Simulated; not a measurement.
## Preparing CsSrF3 (Pm-3m) as a host crystal

Aim: the runs on the perfect crystal CsSrF3 (Pm-3m) that a defect calculation needs first.

Main program and level: unnamed code; plane-wave PAW DFT, PBEsol; relaxation of the defect-free supercell in its symmetry, in the first sound run; inputs show where later runs differ.

**1. The starting structure**

The structure is cubic, space group Pm-3m (No. 221). The conventional cell has a = 4.737 Å, b = 4.737 Å, c = 4.737 Å, α = 90.00°, β = 90.00°, γ = 90.00°. Nearest to Cs lie 12 F at 3.35 Å. Sr has 6 F at 2.37 Å nearest. Nearest to F lie 2 Sr at 2.37 Å and 4 Cs at 3.35 Å. Farther neighbours and most contacts between anions are not listed.

**2. Defect free supercell relaxed in its symmetry**

This cell, the one that will hold the defects, is built from the relaxed host. Symmetry fixes every atom, so this run gives the energy of the symmetric cell at the supercell's k-points, the reference for the test of stability.

pristine.symmetric/input.yaml reads:

```yaml
crystal:
  lattice:
    - [9.4744433505, 0.0, 0.0]
    - [0.0, 9.4744433505, 0.0]
    - [0.0, 0.0, 9.4744433505]
  atoms:
    - { symbol: Cs, position: [0.0, 0.0, 0.0] }
    - { symbol: Sr, position: [0.25, 0.25, 0.25] }
    - { symbol: F, position: [0.0, 0.25, 0.25] }
    - { symbol: F, position: [0.25, 0.0, 0.25] }
    - { symbol: F, position: [0.25, 0.25, 0.0] }
    - { symbol: Cs, position: [0.0, 0.0, 0.5] }
    - { symbol: Sr, position: [0.25, 0.25, 0.75] }
    - { symbol: F, position: [0.0, 0.25, 0.75] }
    - { symbol: F, position: [0.25, 0.0, 0.75] }
    - { symbol: F, position: [0.25, 0.25, 0.5] }
    - { symbol: Cs, position: [0.0, 0.5, 0.0] }
    - { symbol: Sr, position: [0.25, 0.75, 0.25] }
    - { symbol: F, position: [0.0, 0.75, 0.25] }
    - { symbol: F, position: [0.25, 0.5, 0.25] }
    - { symbol: F, position: [0.25, 0.75, 0.0] }
    - { symbol: Cs, position: [0.0, 0.5, 0.5] }
    - { symbol: Sr, position: [0.25, 0.75, 0.75] }
    - { symbol: F, position: [0.0, 0.75, 0.75] }
    - { symbol: F, position: [0.25, 0.5, 0.75] }
    - { symbol: F, position: [0.25, 0.75, 0.5] }
    - { symbol: Cs, position: [0.5, 0.0, 0.0] }
    - { symbol: Sr, position: [0.75, 0.25, 0.25] }
    - { symbol: F, position: [0.5, 0.25, 0.25] }
    - { symbol: F, position: [0.75, 0.0, 0.25] }
    - { symbol: F, position: [0.75, 0.25, 0.0] }
    - { symbol: Cs, position: [0.5, 0.0, 0.5] }
    - { symbol: Sr, position: [0.75, 0.25, 0.75] }
    - { symbol: F, position: [0.5, 0.25, 0.75] }
    - { symbol: F, position: [0.75, 0.0, 0.75] }
    - { symbol: F, position: [0.75, 0.25, 0.5] }
    - { symbol: Cs, position: [0.5, 0.5, 0.0] }
    - { symbol: Sr, position: [0.75, 0.75, 0.25] }
    - { symbol: F, position: [0.5, 0.75, 0.25] }
    - { symbol: F, position: [0.75, 0.5, 0.25] }
    - { symbol: F, position: [0.75, 0.75, 0.0] }
    - { symbol: Cs, position: [0.5, 0.5, 0.5] }
    - { symbol: Sr, position: [0.75, 0.75, 0.75] }
    - { symbol: F, position: [0.5, 0.75, 0.75] }
    - { symbol: F, position: [0.75, 0.5, 0.75] }
    - { symbol: F, position: [0.75, 0.75, 0.5] }
basis:
  ecutwfc: 420
  xc_grid: 2
hamiltonian:
  xc: pbesol
kpoints:
  mp_grid: { grid: [1, 1, 1] }
scf:
  occupations: { method: fermi_dirac, width: 0.01 }
  max_iter: 100
  lower_state_search: "off"
output:
  forces: true
relax:
  f_tol: 0.015
  max_steps: 60
  escape_saddle: false
checkpoint:
  write: "../pristine.symmetric.run"
  compress: false
  write_wavefunctions: false
  write_every: 100000
```

Launch:

```console
$ dft run input.yaml --threads 4 --pin off --max-ram 9420MiB --backend cpu --events-out ev --progress --plain --runs-dir out
```

Numbers of over 12 decimals in the logs are rounded to 6 here.

The log of the run:

```text
[... repeated set-up lines and file paths are left out, and long positions are rounded to six places ...]
Engine: dft, aarch64-unknown-linux-gnu
Pseudopotentials: kind: paw
Pseudopotential: Cs, paw, valence charge 9, recommended cutoff 420 eV (normal), Cs.paw
Pseudopotential: Sr, paw, valence charge 10, recommended cutoff 420 eV (normal), Sr.paw
Pseudopotential: F, paw, valence charge 7, recommended cutoff 420 eV (normal), F.paw
Functional definition: PBEsol
  exchange = pbesol_x
  correlation = pbesol_c
Crystal: 40 atoms, lattice volume = 850.474 Å³
Basis set: ecut = 420 eV, 16663 PW (Γ), exchange–correlation on 128×128×128 points (8 copies of the dense FFT grid, shifted against one another)
Bands: 200, of which v1, the nominal top of the filled ones, is band 160 counted from 1 (159 counted from 0)
Symmetry: 384 space group operations
Space group: Pm-3m (ITA 221), of the structure as read, at distance tolerance 9.5e-5 Å
k-points: 1
Non-local potential: Cs, projectors of the file, l = 0: 3, l = 1: 2, l = 2: 2, l = 3: 2
Non-local potential: Sr, projectors of the file, l = 0: 3, l = 1: 2, l = 2: 2
Non-local potential: F, projectors of the file, l = 0: 2, l = 1: 2, l = 2: 1
PAW form: soft (Blöchl's): semilocal exchange-correlation on the pseudo side does not see the compensation charge
PAW frozen core: Cs, regenerated for the run's functional, and the local potential with it (the file was generated under x = pbe(κ = 0.804, μ = 0.219515), c = pbe(β = 0.066725))
PAW frozen core: Sr, regenerated for the run's functional, and the local potential with it (the file was generated under x = pbe(κ = 0.804, μ = 0.219515), c = pbe(β = 0.066725))
PAW frozen core: F, regenerated for the run's functional, and the local potential with it (the file was generated under x = pbe(κ = 0.804, μ = 0.219515), c = pbe(β = 0.066725))
PAW one-centre angular grid: Cs, 194 points (default); XC on 64 Gauss nodes
PAW one-centre angular grid: Sr, 110 points (default); XC on 64 Gauss nodes
PAW one-centre angular grid: F, 110 points (default); XC on 64 Gauss nodes
Initial density: superposition of atomic densities (neutral atoms: chi_scale 0, normalization atom), corrected by the library's trained network
Initial wavefunctions: pseudopotential atomic-orbital guess
Functional: x = pbesol(κ = 0.804, μ = 0.123457), c = pbesol(β = 0.046)
SCF iter   1: F=—  HF=-91903.681535 eV  |F-HF|=—  |Δ(HF+E_count)|=         —  Δρ=9.82e-3  dr2=5.08e-1  ethr=1.77e-3  ⟨swp⟩=6.0  Hψ=867  notcnv=0  defer=17
preconditioner: auto → Resta (q_TF=auto, 2.318 Å⁻¹)  ε∞=3.0  [insulator: Δε(μ)=6.134 eV  Ē_g=15.666 eV  σ=0.010 eV  W_gap=1.00  n_scr=178 (ndim 8)  ℏωp=22.2 eV  f_vac=0.040  D(μ)=0.00/eV (n_scr^D=0)  ε∞_Penn≈3.0]
SCF iter   2: F=—  HF=-91903.566173 eV  |F-HF|=—  |Δ(HF+E_count)|=   1.15e-1  Δρ=2.56e-3  dr2=2.61e-2  ethr=1.59e-4  ⟨swp⟩=3.0  Hψ=393  notcnv=0  defer=31
SCF iter   3: F=—  HF=-91903.560663 eV  |F-HF|=—  |Δ(HF+E_count)|=   5.51e-3  Δρ=5.74e-4  dr2=1.95e-3  ethr=8.15e-6  ⟨swp⟩=3.0  Hψ=330  notcnv=0  defer=31
SCF iter   4: F=—  HF=-91903.561621 eV  |F-HF|=—  |Δ(HF+E_count)|=   9.58e-4  Δρ=1.56e-4  dr2=9.70e-5  ethr=6.11e-7  ⟨swp⟩=3.0  Hψ=338  notcnv=0  defer=31
SCF iter   5: F=—  HF=-91903.569672 eV  |F-HF|=—  |Δ(HF+E_count)|=   8.05e-3  Δρ=4.02e-5  dr2=8.23e-6  ethr=3.03e-8  ⟨swp⟩=2.0  Hψ=329  notcnv=0  defer=31
SCF iter   6: F=—  HF=-91903.569672 eV  |F-HF|=—  |Δ(HF+E_count)|=   5.77e-7  Δρ=1.13e-5  dr2=6.56e-7  ethr=2.57e-9  ⟨swp⟩=2.0  Hψ=274  notcnv=0  defer=31
SCF iter   7: F=-91903.569672 eV  HF=-91903.569672 eV  |F-HF|=1.46e-9  |Δ(HF+E_count)|=   1.97e-8  Δρ=7.66e-7  dr2=2.57e-9  ethr=3.13e-11  ⟨swp⟩=5.0  Hψ=748  notcnv=0
SCF 1 converged in 7 iterations: F = -91903.569672 eV  dr2 = 2.57e-9
  greatest PAW one-centre occupation: 0.987 electrons in one spin orbital (limit 2), on the Sr atom at site 36 (counted from 0), in its partial waves of l = 0
relax step   1: F+E_penalty+E_count = -91903.56967247 eV  Δ(F+E_penalty+E_count) = +0.000e0 eV  max|allowed force component| = 5.394e-24 eV/Å  Δτ_max = 0.0000 Å  (7 SCF iters, accepted)
SCF converged after 7 iterations
Free energy (F): -91903.569672 eV
Harris-Foulkes:  -91903.569672 eV  (|F-HF|=1.46e-9)
Internal energy: -91903.569672 eV  (E = F + TS)
E sigma→0 (E₀):  -91903.569672 eV
Fermi energy:    5.364949 eV
--- Per-component energies (eV) ---
  E_band       = -1826.290887
  E_kinetic    = 8079.017289
  E_local      = -23256.602229  (includes V_loc(G=0)·N_el)
  E_nonlocal   = 3651.569581
  E_hartree    = 8275.315659
  E_xc         = -4666.421907
  E_vxc        = -4766.232322  (∫ρ·V_xc dr)
  E_paw        = -65669.848679  (= ΣΔE_a)
  E_vpaw       = -2084.729909  (= ΣTr[D̂ρ^β])
  E_aug_tail   = 0.048370  (compensation charges beyond the density's cutoff)
  E_ewald      = -18319.894441
  E_core_change = 3.246683  (= ΣΔE_core)
  E_smearing   = -0.000000  (= −TS)
  E_closure    = 0.000000  (closes the sum)
  Σ components = -91903.569672   (vs F -91903.569672, Δ=0.00e0)
--- Forces (eV/Å), atoms counted from 1 ---
  atom   1  Cs    -0.00000000    -0.00000000     0.00000000
  atom   2  Sr     0.00000000     0.00000000     0.00000000
  atom   3  F      0.00000000     0.00000000    -0.00000000
  atom   4  F     -0.00000000     0.00000000     0.00000000
  atom   5  F      0.00000000     0.00000000     0.00000000
  atom   6  Cs    -0.00000000    -0.00000000     0.00000000
  atom   7  Sr     0.00000000    -0.00000000    -0.00000000
  atom   8  F     -0.00000000     0.00000000     0.00000000
  atom   9  F     -0.00000000     0.00000000     0.00000000
  atom  10  F     -0.00000000     0.00000000    -0.00000000
  atom  11  Cs    -0.00000000    -0.00000000     0.00000000
  atom  12  Sr     0.00000000     0.00000000    -0.00000000
  atom  13  F     -0.00000000     0.00000000    -0.00000000
  atom  14  F     -0.00000000     0.00000000    -0.00000000
  atom  15  F     -0.00000000     0.00000000     0.00000000
  atom  16  Cs    -0.00000000    -0.00000000     0.00000000
  atom  17  Sr     0.00000000    -0.00000000    -0.00000000
  atom  18  F     -0.00000000     0.00000000     0.00000000
  atom  19  F     -0.00000000     0.00000000    -0.00000000
  atom  20  F     -0.00000000     0.00000000     0.00000000
  atom  21  Cs    -0.00000000    -0.00000000     0.00000000
  atom  22  Sr     0.00000000     0.00000000     0.00000000
  atom  23  F     -0.00000000     0.00000000    -0.00000000
  atom  24  F     -0.00000000     0.00000000    -0.00000000
  atom  25  F     -0.00000000     0.00000000    -0.00000000
  atom  26  Cs    -0.00000000    -0.00000000    -0.00000000
  atom  27  Sr     0.00000000     0.00000000     0.00000000
  atom  28  F     -0.00000000    -0.00000000     0.00000000
  atom  29  F     -0.00000000    -0.00000000    -0.00000000
  atom  30  F     -0.00000000     0.00000000    -0.00000000
  atom  31  Cs    -0.00000000    -0.00000000     0.00000000
  atom  32  Sr     0.00000000     0.00000000    -0.00000000
  atom  33  F     -0.00000000    -0.00000000     0.00000000
  atom  34  F     -0.00000000     0.00000000     0.00000000
  atom  35  F     -0.00000000     0.00000000     0.00000000
  atom  36  Cs    -0.00000000    -0.00000000    -0.00000000
  atom  37  Sr     0.00000000     0.00000000    -0.00000000
  atom  38  F     -0.00000000    -0.00000000     0.00000000
  atom  39  F     -0.00000000     0.00000000    -0.00000000
  atom  40  F     -0.00000000     0.00000000     0.00000000
  max |Σ_I F_I| component: 1.49e-23 eV/Å
--- Relaxed structure (1 steps of the walk, 1 accepted, 0 SCFs on fresh bases) ---
  F+E_penalty+E_count = -91903.56967247 eV   max|allowed force component| = 5.394e-24 eV/Å
  atoms:
    - { symbol: Cs, position: [0.0, 0.0, 0.0] }
    - { symbol: Sr, position: [0.250000, 0.250000, 0.250000] }
    - { symbol: F, position: [0.0, 0.250000, 0.250000] }
    - { symbol: F, position: [0.250000, 0.0, 0.250000] }
    - { symbol: F, position: [0.250000, 0.250000, 0.0] }
    - { symbol: Cs, position: [0.0, 0.0, 0.500000] }
    - { symbol: Sr, position: [0.250000, 0.250000, 0.75] }
    - { symbol: F, position: [0.0, 0.250000, 0.75] }
    - { symbol: F, position: [0.250000, 0.0, 0.75] }
    - { symbol: F, position: [0.250000, 0.250000, 0.500000] }
    - { symbol: Cs, position: [0.0, 0.500000, 0.0] }
    - { symbol: Sr, position: [0.250000, 0.75, 0.250000] }
    - { symbol: F, position: [0.0, 0.75, 0.250000] }
    - { symbol: F, position: [0.250000, 0.500000, 0.250000] }
    - { symbol: F, position: [0.250000, 0.75, 0.0] }
    - { symbol: Cs, position: [0.0, 0.500000, 0.500000] }
    - { symbol: Sr, position: [0.250000, 0.75, 0.75] }
    - { symbol: F, position: [0.0, 0.75, 0.75] }
    - { symbol: F, position: [0.250000, 0.500000, 0.75] }
    - { symbol: F, position: [0.250000, 0.75, 0.500000] }
    - { symbol: Cs, position: [0.500000, 0.0, 0.0] }
    - { symbol: Sr, position: [0.75, 0.250000, 0.250000] }
    - { symbol: F, position: [0.500000, 0.250000, 0.250000] }
    - { symbol: F, position: [0.75, 0.0, 0.250000] }
    - { symbol: F, position: [0.75, 0.250000, 0.0] }
    - { symbol: Cs, position: [0.500000, 0.0, 0.500000] }
    - { symbol: Sr, position: [0.75, 0.250000, 0.75] }
    - { symbol: F, position: [0.500000, 0.250000, 0.75] }
    - { symbol: F, position: [0.75, 0.0, 0.75] }
    - { symbol: F, position: [0.75, 0.250000, 0.500000] }
    - { symbol: Cs, position: [0.500000, 0.500000, 0.0] }
    - { symbol: Sr, position: [0.75, 0.75, 0.250000] }
    - { symbol: F, position: [0.500000, 0.75, 0.250000] }
    - { symbol: F, position: [0.75, 0.500000, 0.250000] }
    - { symbol: F, position: [0.75, 0.75, 0.0] }
    - { symbol: Cs, position: [0.500000, 0.500000, 0.500000] }
    - { symbol: Sr, position: [0.75, 0.75, 0.75] }
    - { symbol: F, position: [0.500000, 0.75, 0.75] }
    - { symbol: F, position: [0.75, 0.500000, 0.75] }
    - { symbol: F, position: [0.75, 0.75, 0.500000] }
```

The job ended after 5.3 s (4 threads of Arm Neoverse V1, shared host; peak memory 0.83 GiB; 14 s of CPU time).

The forces vanish from the start, and no atom moves.

[end of part 1 of 2]

[Logs are printed without paths, hosts, clocks, repeated set-up lines and the standing remarks that a program may print on its own settings, such as how far it seeks lower states.]

[Hosts, paths, dates, database ids (printed as entryN), source tags and the programs' standing remarks are cut or masked in the printed files.]

[Runs of the host that timed out are not shown.]

[For some hosts the program warned that the k-mesh of the response run may be too coarse for force constants and the static dielectric constant; such warnings are not always shown.]
